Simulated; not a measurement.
## A failed many-body run on WSO (2H monolayer (Janus))

Aim: the lowest exciton of WSO (2H monolayer (Janus)). The first input has a fault.

Calculated with an electronic-structure code; Bethe-Salpeter equation with static RPA screening on PBE, plane waves, PAW; PAW set soft_1.

**1. The starting structure**

The cell holds 3 atoms: 1 W, 1 O and 1 S. Its edges and angles: a = 3.005 Å, b = 3.005 Å, c = 28.800 Å, α = 90.0°, β = 90.0°, γ = 120.0°. Vacuum lies along c.

The structure was relaxed with PBE. The runs that relaxed it are not among those shown. Spin-orbit coupling is left out unless a step names it. The Coulomb interaction is cut off across the vacuum.

**2. First try**

input.yaml

```yaml
crystal:
  lattice:
    - [3.0054232082, 0.0, 0.0]
    - [-1.5027116041, 2.6027728474, 0.0]
    - [0.0, 0.0, 28.8]
  atoms:
    - { symbol: W, position: [0.3333333333, 0.6666666667, 0.5081420806] }
    - { symbol: O, position: [0.6666666667, 0.3333333333, 0.5486219072] }
    - { symbol: S, position: [0.6666666667, 0.3333333333, 0.4513780928] }
  periodic: [true, true, false]
kpoints:
  mp_grid: { grid: [6, 6, 1] }
hamiltonian:
  xc: pbe
  pseudopotentials: { kind: paw, paw: { folder: soft_1 } }
scf:
  occupations: { method: fixed }
gw:
  n_empty_bands: 237
  ecut_chi: 60
  qp_bands: [v2, c2]
  qp_kpoints: []
  bse: { transition_bands: [v2, c2], scissors: -3.3 }
```

Started as:

```
$ dft run input.yaml --threads 4 --pin off --max-ram 17510MiB --backend cpu --events-out ev --progress --plain --runs-dir out
```

Numbers of over 12 decimals in the logs are rounded to 6 here.

Output:

```text
Engine: dft, x86_64-unknown-linux-gnu
Pseudopotentials: kind: paw
Pseudopotential: W, paw, valence charge 14, recommended cutoff 420 eV (normal), soft_1/W.paw
Pseudopotential: O, paw, valence charge 6, recommended cutoff 420 eV (normal), soft_1/O.paw
Pseudopotential: S, paw, valence charge 6, recommended cutoff 420 eV (normal), soft_1/S.paw
Functional definition: PBE
  parameter kappa = 0.804
  parameter beta = 0.066725
  exchange = pbe_x(kappa = kappa, mu = beta*pi^2/3)
  correlation = pbe_c(beta = beta)
Crystal: 3 atoms, lattice volume = 225.286 Å³
Basis set: ecut = 420 eV, 4249 PW (Γ)
Bands: 17, of which v1, the nominal top of the filled ones, is band 13 counted from 1 (12 counted from 0)
Symmetry: 6 space group operations
Space group: P3m1 (ITA 156), of the structure as read, at distance tolerance 6.1e-5 Å
k-points: 7 of 36 (time reversal used)
Non-local potential: W, projectors of the file, l = 0: 3, l = 1: 2, l = 2: 2, l = 3: 1
Non-local potential: O, projectors of the file, l = 0: 2, l = 1: 2, l = 2: 1
Non-local potential: S, projectors of the file, l = 0: 2, l = 1: 2, l = 2: 1
PAW form: soft (Blöchl's): semilocal exchange-correlation on the pseudo side does not see the compensation charge
PAW one-centre angular grid: W, 590 points (default); XC on 64 Gauss nodes
PAW one-centre angular grid: O, 110 points (default); XC on 64 Gauss nodes
PAW one-centre angular grid: S, 110 points (default); XC on 64 Gauss nodes
Initial density: superposition of atomic densities (neutral atoms: chi_scale 0, normalization atom)
Initial wavefunctions: pseudopotential atomic-orbital guess
Functional: x = pbe(κ = 0.804, μ = 0.219515), c = pbe(β = 0.066725)
SCF iter   1: F=—  HF=-11858.377556 eV  |F-HF|=—  |Δ(HF+E_count)|=         —  Δρ=5.16e-2  dr2=7.16e0  ethr=3.10e-3  ⟨swp⟩=7.6  Hψ=833  notcnv=0  defer=13
preconditioner: auto → none  [insulator: Δε(μ)=2.196 eV  Ē_g=11.083 eV  n_scr=16 (ndim 8)  ℏωp=10.5 eV  f_vac=0.775  ε∞_Penn≈1.9]
SCF iter   2: F=—  HF=-11860.434424 eV  |F-HF|=—  |Δ(HF+E_count)|=    2.06e0  Δρ=8.97e-2  dr2=4.61e1  ethr=3.10e-3  ⟨swp⟩=7.3  Hψ=540  notcnv=0  defer=14  recentre
SCF iter   3: F=—  HF=-11857.542687 eV  |F-HF|=—  |Δ(HF+E_count)|=    2.89e0  Δρ=2.93e-2  dr2=5.72e0  ethr=3.10e-3  ⟨swp⟩=6.1  Hψ=510  notcnv=0  defer=13
SCF iter   4: F=—  HF=-11856.846927 eV  |F-HF|=—  |Δ(HF+E_count)|=   6.96e-1  Δρ=1.31e-2  dr2=4.46e-1  ethr=3.10e-3  ⟨swp⟩=4.6  Hψ=303  notcnv=0  defer=12
SCF iter   5: F=—  HF=-11856.784390 eV  |F-HF|=—  |Δ(HF+E_count)|=   6.25e-2  Δρ=7.75e-3  dr2=4.76e-2  ethr=1.72e-3  ⟨swp⟩=3.7  Hψ=302  notcnv=0  defer=13
SCF iter   6: F=—  HF=-11856.780408 eV  |F-HF|=—  |Δ(HF+E_count)|=   3.98e-3  Δρ=9.47e-4  dr2=6.72e-3  ethr=1.83e-4  ⟨swp⟩=3.9  Hψ=277  notcnv=0  defer=14
SCF iter   7: F=—  HF=-11856.779484 eV  |F-HF|=—  |Δ(HF+E_count)|=   9.24e-4  Δρ=7.83e-4  dr2=3.31e-3  ethr=2.58e-5  ⟨swp⟩=3.6  Hψ=256  notcnv=0  defer=14
SCF iter   8: F=—  HF=-11856.779046 eV  |F-HF|=—  |Δ(HF+E_count)|=   4.38e-4  Δρ=1.12e-4  dr2=7.79e-5  ethr=1.27e-5  ⟨swp⟩=3.0  Hψ=203  notcnv=0  defer=14
SCF iter   9: F=—  HF=-11856.779042 eV  |F-HF|=—  |Δ(HF+E_count)|=   4.82e-6  Δρ=5.43e-5  dr2=4.37e-6  ethr=2.99e-7  ⟨swp⟩=3.6  Hψ=252  notcnv=0  defer=14
SCF iter  10: F=—  HF=-11856.779042 eV  |F-HF|=—  |Δ(HF+E_count)|=   1.31e-7  Δρ=2.36e-5  dr2=2.26e-6  ethr=1.68e-8  ⟨swp⟩=3.7  Hψ=294  notcnv=0  defer=14
SCF iter  11: F=—  HF=-11856.779041 eV  |F-HF|=—  |Δ(HF+E_count)|=   3.08e-7  Δρ=9.23e-6  dr2=2.94e-7  ethr=8.69e-9  ⟨swp⟩=1.6  Hψ=145  notcnv=0  defer=14
SCF iter  12: F=-11856.779041 eV  HF=-11856.779041 eV  |F-HF|=4.40e-8  |Δ(HF+E_count)|=   2.30e-8  Δρ=1.73e-6  dr2=4.52e-8  ethr=3.85e-10  ⟨swp⟩=12.7  Hψ=782  notcnv=0
SCF 1 converged in 12 iterations: F = -11856.779041 eV  dr2 = 4.52e-8
[...]
WARN: gw: not made: G₀W₀ refused: gw.bse.scissors = -3.3 eV closes the least direct gap, 2.337649 eV on the levels of the self-consistent loop at fractional k = (0.000000, 0.000000, 0.000000) (k-index 0, counted from 0). Give a shift above -2.337039 eV, or none. The gap that is left must also exceed the exciton binding energy, and this is tested only in the Bethe–Salpeter solve. The run goes on to what it still can, and will not end as completed
SCF converged after 12 iterations
Free energy (F): -11856.779041 eV
Harris-Foulkes:  -11856.779041 eV  (|F-HF|=4.40e-8)
Internal energy: -11856.779041 eV  (E = F + TS)
E sigma→0 (E₀):  -11856.779041 eV
Fermi energy:    -5.611183 eV
--- Per-component energies (eV) ---
  E_band       = -655.952373
  E_kinetic    = 694.722629
  E_local      = -47820.854566  (includes V_loc(G=0)·N_el)
  E_nonlocal   = 61.333743
  E_hartree    = 23513.826042
  E_xc         = -427.848816
  E_vxc        = -404.999109  (∫ρ·V_xc dr)
  E_paw        = -9348.069455  (= ΣΔE_a)
  E_vpaw       = -213.811859  (= ΣTr[D̂ρ^β])
  E_aug_tail   = 0.000891  (compensation charges beyond the density's cutoff)
  E_ewald      = 21470.110490
  E_smearing   = -0.000000  (= −TS)
  E_closure    = -0.000000  (closes the sum)
  Σ components = -11856.779041   (vs F -11856.779041, Δ=0.00e0)
--- Band table (eV; the first three rows and the last of 7) ---
  k-point 0: bands = [... 9 lower, -9.1025, -7.8373, -7.8373, -5.6112, -3.2735, -3.2735, -2.7457, -2.7457]
  k-point 1: bands = [... 9 lower, -9.4380, -8.3977, -8.1494, -6.1939, -3.5708, -3.3060, -3.0152, -2.1725]
  k-point 2: bands = [... 9 lower, -10.5802, -8.5974, -8.1272, -7.1536, -3.5075, -3.1008, -2.2908, -1.2633]
  k-point 6: bands = [... 9 lower, -10.6434, -9.8195, -8.8183, -6.5574, -4.0578, -2.4784, -1.6220, -0.8720]
Error: G₀W₀ refused: gw.bse.scissors = -3.3 eV closes the least direct gap, 2.337649 eV on the levels of the self-consistent loop at fractional k = (0.000000, 0.000000, 0.000000) (k-index 0, counted from 0). Give a shift above -2.337039 eV, or none. The gap that is left must also exceed the exciton binding energy, and this is tested only in the Bethe–Salpeter solve
```

The job ended after 1.1 s (4 threads of Intel Xeon 6975P-C (Granite Rapids), shared host; peak memory 0.49 GiB).

Q: What is the fault?

The self-consistent loop converged; the step after it was not made. The program's words: G₀W₀ refused: gw.bse.scissors = -3.3 eV closes the least direct gap, 2.337649 eV on the levels of the self-consistent loop at fractional k = (0.000000, 0.000000, 0.000000) (k-index 0, counted from 0). Give a shift above -2.337039 eV, or none. The gap that is left must also exceed the exciton binding energy, and this is tested only in the Bethe–Salpeter solve

The fault: negative scissors that close the gap. A shift more negative than minus the least direct gap leaves transitions of zero or negative energy.

**3. A better input**

Optical absorption needs the electron-hole interaction, solved here in a basis of vertical transitions on the mesh. The screening is rebuilt for this mesh, statically, with 129 empty bands and 100 eV, which need not match the G0W0 run that gave the shift.

input.yaml, the sections that differ from step 2:

```yaml
kpoints:
  mp_grid: { grid: [12, 12, 1] }
gw:
  n_empty_bands: 129
  ecut_chi: 100
  qp_bands: [v1, c1]
  qp_kpoints: []
  bse:
    transition_bands: [v2, c4]
    qp_source: scissors
    spin: both
    broadening: 0.05
    e_max: 6
    de: 0.05
    n_excitons: 12
    scissors: 1.021
# crystal, hamiltonian, scf: as in step 2
```

Output:

```text
[...]
Crystal: 3 atoms, lattice volume = 225.286 Å³
Basis set: ecut = 420 eV, 4249 PW (Γ)
Bands: 17, of which v1, the nominal top of the filled ones, is band 13 counted from 1 (12 counted from 0)
Symmetry: 6 space group operations
[...]
k-points: 19 of 144 (time reversal used)
[...]
SCF iter   1: F=—  HF=-11858.379205 eV  |F-HF|=—  |Δ(HF+E_count)|=         —  Δρ=5.16e-2  dr2=7.16e0  ethr=3.10e-3  ⟨swp⟩=7.9  Hψ=2313  notcnv=0  defer=36
[...]
SCF iter  11: F=-11856.779026 eV  HF=-11856.779026 eV  |F-HF|=3.96e-8  |Δ(HF+E_count)|=   1.57e-7  Δρ=3.92e-6  dr2=4.56e-8  ethr=3.85e-10  ⟨swp⟩=14.5  Hψ=2454  notcnv=0
SCF 1 converged in 11 iterations: F = -11856.779026 eV  dr2 = 4.56e-8
[...]
NSCF: frozen V_eff on 19 k-points
G₀W₀ screening: q 1/19
[... further progress lines ...]
BSE kernel: spin channel 1/2
BSE solve: spin channel 1/2
BSE kernel: spin channel 2/2
BSE solve: spin channel 2/2
[...]
no quasiparticle row is asked (gw.qp_kpoints: []): no self-energy is formed
--- BSE, the full Hamiltonian: transition bands 12..17 (1-based), QP source scissors Δ = 1.0210 eV, η = 0.0500 eV ---
  direct gap over the transition bands E_g = 3.3578 eV
  independent-particle ε₂ (isotropic): the first peak in photon energy that reaches 0.5 of the largest value on the photon grid stands at 3.5000 eV
  singlet: D = 1156 transitions (at most N_k N_v N_c = 144·3·4), matrices of 3.56 MB by symmetry, their asymmetry as assembled 2.14e-12
    solver: dense (1156 poles)
    ε₂ (isotropic): the first peak in photon energy that reaches 0.5 of the largest value on the photon grid stands at 2.5000 eV
    lowest excitons Ω (binding E_g − Ω): Ω1 = 2.4941 eV (0.8637 eV) Ω2 = 2.4941 eV (0.8637 eV) Ω3 = 2.6158 eV (0.7421 eV)
  triplet (exchange-off; dark — its exciton energies are the physical product): D = 1156 transitions (at most N_k N_v N_c = 144·3·4), matrices of 3.56 MB by symmetry, their asymmetry as assembled 2.17e-12
    solver: dense (1156 poles)
[...]
[key lines of the parts left out:]
SCF converged after 11 iterations
Free energy (F): -11856.779026 eV
Fermi energy:    -5.612294 eV
```

Elapsed: 66 s, on 4 threads; peak memory 1.4 GiB; 4.1 min of CPU time.

This step gave:

```
lowest singlet exciton                                         : 2.494 eV
binding of the lowest state below the direct gap               : 0.8637 eV
first strong exciton (over a fiftieth of the strongest listed) : 2.494 eV
direct gap of the transition levels                            : 3.358 eV
transitions in the window                                      : 1156
lowest triplet exciton                                         : 2.409 eV
triplet binding                                                : 0.9488 eV
```

The lowest singlet stands at 2.494 eV, 0.864 eV under the least direct gap on its mesh.

**4. Results**

```
first try  : the many-body step was refused after 1.1 s
better run : lowest singlet 2.49 eV (12×12×1 mesh, bands v2 to c4, scissors 1.021 eV, screening to 100 eV, broadening 0.05 eV)
```

With a shift of +1.02 eV, taken from G0W0, the step runs. The lowest singlet lies at 2.494 eV, 0.864 eV below the direct gap of 3.358 eV and is bright. The many-body steps are scalar-relativistic: spin-orbit coupling is not in them.

[Paths, hosts, dates, memory and timing lines, banners, echoed tables and standing remarks are left out of the program output.]

[Logs are printed without paths, hosts, clocks, repeated set-up lines and the standing remarks that a program may print on its own settings, such as how far it seeks lower states.]

[Runs of the session that timed out or met a known fault of the program may be left out.]

[Cells called generated may have been cut or substituted from an entry of the Crystallography Open Database or the Materials Project.]

[Hosts, paths, dates, database ids (printed as entryN), source tags and the programs' standing remarks are cut or masked in the printed files.]
